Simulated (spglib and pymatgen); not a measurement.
```yaml
crystal:
  lattice:
    - [1.97057, -3.41067, 0.00000]
    - [1.97057, 3.41067, 0.00000]
    - [0.00000, 0.00000, 9.14776]
  atoms:
    - { symbol: Mg, position: [0.51360, 0.48640, 0.27747] }
    - { symbol: Mg, position: [0.48640, 0.51360, 0.77747] }
    - { symbol: S, position: [0.84461, 0.15539, 0.14152] }
    - { symbol: S, position: [0.15539, 0.84461, 0.64152] }
    - { symbol: S, position: [0.17702, 0.82298, 0.41427] }
    - { symbol: S, position: [0.82298, 0.17702, 0.91427] }
```

**Question.** Compute the reciprocal basis b1, b2, b3 (a_i·b_j = 2π δ_ij).

**Answer.** rows in 1/Å:
```
 1.5943  -0.9211   0.0000
 1.5943   0.9211   0.0000
 0.0000   0.0000   0.6869
```

Zone volume 2.017 Å⁻³.

**Question.** How many irreducible k-points remain of a Γ-centred 8×8×4 mesh, with time reversal?

**Answer.** 63 of 256.

The structure is the DFT-relaxed one (GGA, GGA+U or r2SCAN) of Materials Project entry mp-1185953. By spglib and pymatgen, symprec 0.01 Å.
